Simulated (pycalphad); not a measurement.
An equivalent pycalphad script:

```python
from pycalphad import Database, equilibrium, calculate, variables as v
import numpy as np
db = Database('COST507.tdb')
comps = ['TI', 'TA', 'VA']
phases = ['BCC_A2', 'HCP_A3', 'LIQUID']
eq = equilibrium(db, comps, phases, {v.X('TA'): 0.072, v.T: np.arange(3500, 499, -75), v.P: 101325, v.N: 1}, output=['HM', 'SM'])
```

Source of the numbers: pycalphad with the COST 507 light-alloy database (1999); pressure 1 atm. These are 1990s assessments: newer ones move some temperatures and phases. Phase fractions are per mole of atoms. Kinetics are ignored, which matters at the lower temperatures.

Results at three of the temperatures:

```
T = 3125.00 K, P = 101325 Pa, N = 1 mol of atoms
G = -256774 J/mol, H = 125213 J/mol, S = 122.24 J/(mol K)  (SER reference)
chemical potentials (J/mol): Ti -252249, Ta -315098
phase             fraction      x(Ti)      x(Ta)
LIQUID              1.0000     0.9280     0.0720
```

```
T = 1625.00 K, P = 101325 Pa, N = 1 mol of atoms
G = -96066 J/mol, H = 44988 J/mol, S = 86.80 J/(mol K)  (SER reference)
chemical potentials (J/mol): Ti -93510, Ta -129009
phase             fraction      x(Ti)      x(Ta)
BCC_A2              1.0000     0.9280     0.0720
```

```
T = 725.00 K, P = 101325 Pa, N = 1 mol of atoms
G = -28874 J/mol, H = 12526 J/mol, S = 57.10 J/(mol K)  (SER reference)
chemical potentials (J/mol): Ti -28256, Ta -36832
phase             fraction      x(Ti)      x(Ta)
HCP_A3              0.9343     0.9781     0.0219
BCC_A2              0.0657     0.2155     0.7845
```

Changes of the phase set, refined by bisection:

```tsv
T (°C)	phases above	phases below
1757.0	liquid	bcc + liquid
1724.7	bcc + liquid	bcc
783.5	bcc	bcc + hcp
```

BCC_A2 is bcc; HCP_A3 is hcp.
